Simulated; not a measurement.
Species: H6N2Si2, SMILES `N=[SiH]N[SiH3]` (N–Si–N–Si torsion 180°) (charge 0, multiplicity 1).

Q: Give a relaxed geometry from PBE-D3(BJ)/def2-TZVP.

A: One answer among several that fit: the end point of this relaxation, one of several conformers (outside a Z-matrix the atoms follow the SMILES, hydrogens last).
Z-matrix (Å, degrees):
```
N
H 1 1.0220
Si 1 1.7066 2 113.42
N 3 1.6073 1 118.96 2 -0.01
H 4 1.0199 3 119.83 1 179.95
Si 1 1.7499 2 117.08 3 -179.96
H 6 1.4915 1 106.83 2 -179.79
H 6 1.4952 7 109.90 1 120.39
H 6 1.4952 7 109.93 8 119.24
H 3 1.4964 4 133.66 5 0.01
```
